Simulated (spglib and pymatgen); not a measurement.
```cif
data_As4Ti4
_chemical_formula_sum 'Ti4 As4'
_space_group_name_H-M_alt 'P63/mmc'
_space_group_IT_number 194
_space_group_name_Hall '-P 6c 2c'
_cell_length_a 3.64445
_cell_length_b 3.64445
_cell_length_c 12.04348
_cell_angle_alpha 90.000
_cell_angle_beta 90.000
_cell_angle_gamma 120.000
loop_
_atom_site_label
_atom_site_type_symbol
_atom_site_symmetry_multiplicity
_atom_site_Wyckoff_symbol
_atom_site_fract_x
_atom_site_fract_y
_atom_site_fract_z
_atom_site_occupancy
Ti1 Ti 4 f 0.33333 0.66667 0.11749 1
As1 As 2 a 0.00000 0.00000 0.00000 1
As2 As 2 d 0.66667 0.33333 0.25000 1
```

Problem. Describe the stacking of atomic layers parallel to (100) and the surface mesh of an ideal cut.

Solution. Surface mesh 3.644 Å × 12.043 Å, angle 90.0°, area 43.89 Å². The stacking repeats (up to a lateral shift) every 3.156 Å. Layers (atoms within 0.1 Å grouped), per mesh:

```csv
layer,height (Å),atoms,gap to next (Å)
1,0.00,As Ti2,1.05
2,1.05,As2,1.05
3,2.10,As Ti2,1.05
```

The structure is the DFT-relaxed one (GGA, GGA+U or r2SCAN) of Materials Project entry mp-1822. Worked out with spglib and pymatgen to 0.01 Å.
